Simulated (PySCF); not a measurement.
Bonds broken one at a time in the series CF3-X. Gas-phase values, no solvent. One relaxed conformer stands for each flexible species; it need not be the lowest. Strings in code marks are SMILES.

These are B3LYP-D3(BJ)/def2-TZVP in PySCF values and carry that method's errors. B3LYP has the VWN-RPA correlation part, as in Gaussian. 

```csv
species,dipole moment (D),highest occupied spin orbital (eV)
radical fragment (`[CH](F)F`),___,-6.66
radical fragment (`F[C](F)F`),0.26,-7.71
radical fragment (`C[C](F)F`),___,___
whole molecule (`FC(F)(F)Br`),0.44,–
radical fragment (`[BH2]`),0.49,-5.87
radical fragment (`B[C](F)F` (H–B–C–F torsion 180°)),–,-7.06
whole molecule (`FC(F)(F)[SeH]`),1.45,–
radical fragment (`F[C](F)[AlH2]` (F–C–Al–H torsion 0°)),–,-6.04
```

**Question.** Some entries are withheld; supply them.

**Answer.** 
- radical fragment (`[CH](F)F`), dipole moment (D): 1.37
- radical fragment (`C[C](F)F`), dipole moment (D): 2.02
- radical fragment (`C[C](F)F`), highest occupied spin orbital (eV): -6.21
